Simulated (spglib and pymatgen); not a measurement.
Space group P-62m (No. 189); a = b = 7.396 Å, c = 3.941 Å, α = β = 90.00°, γ = 120.00°

| atom | site | symmetry | x | y | z |
|---|---|---|---|---|---|
| Lu | 3g | m2m | 0.4038 | 0.4038 | 0.5000 |
| Sn | 3f | m2m | 0.0000 | 0.2616 | 0.0000 |
| Pt | 2c | -6.. | 0.3333 | 0.6667 | 0.0000 |
| Pt | 1b | -62m | 0.0000 | 0.0000 | 0.5000 |

Question: List all atoms of the conventional cell.

Answer: 9 atoms, in fractional coordinates:

| atom | x | y | z |
|---|---|---|---|
| Lu | 0.0000 | 0.5962 | 0.5000 |
| Lu | 0.4038 | 0.4038 | 0.5000 |
| Lu | 0.5962 | 0.0000 | 0.5000 |
| Sn | 0.0000 | 0.2616 | 0.0000 |
| Sn | 0.2616 | 0.0000 | 0.0000 |
| Sn | 0.7384 | 0.7384 | 0.0000 |
| Pt | 0.3333 | 0.6667 | 0.0000 |
| Pt | 0.6667 | 0.3333 | 0.0000 |
| Pt | 0.0000 | 0.0000 | 0.5000 |

Structure: Materials Project mp-1079727, relaxed with DFT. By spglib and pymatgen, symprec 0.01 Å.
